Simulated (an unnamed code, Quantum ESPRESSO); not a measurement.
MgH₂ (P1, 3 atoms in the cell) computed with different codes at matched settings

Zone-centre phonon calculation.

```xyz
3
Lattice="0.0000 2.3811 2.3811 2.3811 0.0000 2.3811 2.3811 2.3811 0.0000" Properties=species:S:1:pos:R:3 pbc="T T T"
Mg    -0.0549    -0.0946     0.0260
H      3.5719     3.5696     3.6227
H      1.2451     1.2871     1.1134
```

Shared settings, as the unnamed code writes them: kpoints.mp_grid.grid = 11 11 11; scf.occupations.method = fermi_dirac; scf.occupations.width = 0.05 eV. Potentials and cutoffs stand in the table.

```tsv
code	model	highest zone-centre frequency (cm⁻¹)	cutoff
Quantum ESPRESSO	LDA (PZ), GBRV 1.5 ultrasoft (LDA) pseudopotentials	1311	40 Ry
unnamed code	LDA (PW92), PAW files made with PBE	1309	default
```

The spread over the programs that give each value: highest zone-centre frequency within 2.0 cm⁻¹.

The same LDA comes in different parametrisations, which differ slightly.

The starting cell comes from a database of computed structures (which also holds hypothetical and non-ambient phases and stackings), without a prior relaxation at this level. Its atoms were displaced at random from the sites of space group no. 225.

Keys are those of the unnamed code.
